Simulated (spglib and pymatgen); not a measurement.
Total pair distribution g(r) of the ideal crystal, all pairs weighted alike, broadened by a Gaussian of σ = 0.08 Å:

```
r (Å) | g(r)
      2.2 |  0.00
      2.3 |  0.01
      2.4 | # 0.13
      2.5 | ######## 0.77
      2.6 | ############## 1.39
      2.7 | ############## 1.39
      2.8 | ############### 1.50
      2.9 | ############################## 3.02
      3.0 | ############################## 3.00
      3.1 | ############## 1.43
      3.2 | ########## 0.96
      3.3 | ###### 0.64
      3.4 | ############# 1.34
      3.5 | ##################### 2.06
      3.6 | ############### 1.55
      3.7 | ######## 0.80
      3.8 | #### 0.40
      3.9 | #### 0.42
      4.0 | ############# 1.33
      4.1 | ################# 1.69
      4.2 | ######## 0.83
      4.3 | ### 0.25
      4.4 | ### 0.34
      4.5 | ##### 0.46
      4.6 | ##### 0.46
      4.7 | ####### 0.73
      4.8 | ########## 0.96
      4.9 | ######## 0.79
      5.0 | ####### 0.75
      5.1 | ######## 0.80
      5.2 | ######### 0.92
      5.3 | ######### 0.88
      5.4 | ############ 1.24
      5.5 | ############### 1.49
      5.6 | ############### 1.53
      5.7 | ################ 1.60
      5.8 | ############## 1.41
      5.9 | ############# 1.32
      6.0 | ########## 1.04
```

### Question
Pick the candidate that matches the pair distribution.
A. Ce2ZrS5, Pnma (No. 62), a = 11.5906 Å, b = 8.0884 Å, c = 7.4129 Å, α = β = γ = 90.00°
B. NaCeS2, I4₁/amd, origin choice 1 (No. 141), a = b = 5.7161 Å, c = 11.9356 Å, α = β = γ = 90.00°
C. ZrTiS6, Pm (No. 6), a = 5.1199 Å, b = 3.5359 Å, c = 9.1141 Å, α = γ = 90.00°, β = 96.54°

### Answer
A, Ce2ZrS5, Pnma (No. 62), a = 11.5906 Å, b = 8.0884 Å, c = 7.4129 Å, α = β = γ = 90.00°

Other candidates: ZrTiS6, DFT-relaxed, Materials Project mp-1215190; NaCeS2, DFT-relaxed, Materials Project mp-36536.

Structure: Materials Project mp-1203122, relaxed with DFT. By spglib and pymatgen, symprec 0.01 Å.
